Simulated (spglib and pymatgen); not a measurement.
La5Sn3Cl: a form to analyse

```
CELL_PARAMETERS angstrom
      9.64466     0.00000     0.00000
     -4.82233     8.35252     0.00000
      0.00000     0.00000     6.98350
ATOMIC_POSITIONS crystal
  La 0.33333 0.66667 0.50000
  La 0.66667 0.33333 0.50000
  La 0.66667 0.33333 0.00000
  La 0.33333 0.66667 0.00000
  La 0.00000 0.26333 0.25000
  La 0.00000 0.73667 0.75000
  La 0.73667 0.00000 0.75000
  La 0.26333 0.00000 0.25000
  La 0.73667 0.73667 0.25000
  La 0.26333 0.26333 0.75000
  Sn 0.61237 0.00000 0.25000
  Sn 0.38763 0.00000 0.75000
  Sn 0.61237 0.61237 0.75000
  Sn 0.38763 0.38763 0.25000
  Sn 0.00000 0.61237 0.25000
  Sn 0.00000 0.38763 0.75000
  Cl 0.00000 0.00000 0.00000
  Cl 0.00000 0.00000 0.50000
```

Give the reciprocal lattice vectors (with 2π) and the volume of the Brillouin zone.

rows in 1/Å:
```
0.6515  0.3761  0.0000
0.0000  0.7523  0.0000
0.0000  0.0000  0.8997
```

Zone volume 0.4409 Å⁻³.

How many irreducible k-points remain of a Γ-centred 6×6×6 mesh, with time reversal?

28 of 216.

Coordinates from mp-30210 of the Materials Project (computed, not measured). By spglib and pymatgen, symprec 0.01 Å.
